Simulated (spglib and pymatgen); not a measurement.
# ErCdGa: a form to analyse

```
CELL_PARAMETERS angstrom
      7.14633     0.00000     0.00000
     -3.57316     6.18890     0.00000
      0.00000     0.00000     4.35581
ATOMIC_POSITIONS crystal
  Er 0.42466 0.42466 0.50000
  Er 0.00000 0.57534 0.50000
  Er 0.57534 0.00000 0.50000
  Cd 0.75040 0.75040 0.00000
  Cd 0.00000 0.24960 0.00000
  Cd 0.24960 0.00000 0.00000
  Ga 0.66667 0.33333 0.00000
  Ga 0.33333 0.66667 0.00000
  Ga 0.00000 0.00000 0.50000
```

**Question.** Give the reciprocal lattice vectors (with 2π) and the volume of the Brillouin zone.

**Answer.** rows in 1/Å:
```
0.8792  0.5076  0.0000
0.0000  1.0152  0.0000
0.0000  0.0000  1.4425
```

Zone volume 1.288 Å⁻³.

**Question.** How many irreducible k-points remain of a Γ-centred 7×7×10 mesh, with time reversal?

**Answer.** 48 of 490.

**Question.** Give a standard band path and its points in this reciprocal basis.

**Answer.** One answer among several that fit: the path of Hinuma et al. (seekpath, lattice type hP2): Γ–M, M–K, K–Γ, Γ–A, A–L, L–H, H–A, L–M, H–K.

```tsv
point	k1	k2	k3
Γ	0.0000	0.0000	0.0000
M	0.5000	0.0000	0.0000
K	0.3333	0.3333	0.0000
A	0.0000	0.0000	0.5000
L	0.5000	0.0000	0.5000
H	0.3333	0.3333	0.5000
```

The structure is the DFT-relaxed one (GGA, GGA+U or r2SCAN) of Materials Project entry mp-1078684. Worked out with spglib and pymatgen to 0.01 Å.
